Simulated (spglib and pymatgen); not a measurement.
**Li2MnCl4 in Imma**

Space group Imma (No. 74); a = 7.356 Å, b = 7.452 Å, c = 10.368 Å, α = β = γ = 90.00°

```
atom  site  symmetry       x       y       z
----  ----  --------  ------  ------  ------
Li      4e       mm2  0.0000  0.2500  0.1360
Li      4d     .2/m.  0.2500  0.2500  0.7500
Mn      4b     2/m..  0.0000  0.0000  0.5000
Cl      8i       .m.  0.2386  0.2500  0.5025
Cl      8h       m..  0.0000  0.0144  0.7402
```

Q: Decompose the zone-centre vibrations into irreducible representations and say which are IR or Raman active.

A: Point group mmm, 14 atoms in the primitive cell, 42 modes. Γ = 5Ag + 2B1g + 4B2g + 4B3g + 4Au + 9B1u + 7B2u + 7B3u. Acoustic: B1u + B2u + B3u. IR active: 8B1u + 6B2u + 6B3u. Raman active: 5Ag + 2B1g + 4B2g + 4B3g. Silent: 4Au. (Labels as in phonopy's character tables, standard setting.)

Q: State what symmetry allows for the dielectric, piezoelectric and elastic tensors.

A: 
```
Item                                                                                   Result
------------------------  -------------------------------------------------------------------
Point group                                                                               mmm
Centre of inversion                                                                       yes
Chiral (Sohncke) group                                                                     no
Spontaneous polarisation                                                            forbidden
Dielectric tensor                                       3 independent; non-zero ε11, ε22, ε33
Piezoelectric tensor                                                                 all zero
Elastic tensor            9 independent; non-zero C11, C12, C13, C22, C23, C33, C44, C55, C66
```

(Cartesian frame: a along x, b in the xy plane; Voigt indices.)

Coordinates from mp-34148 of the Materials Project (computed, not measured). By spglib and pymatgen, symprec 0.01 Å.
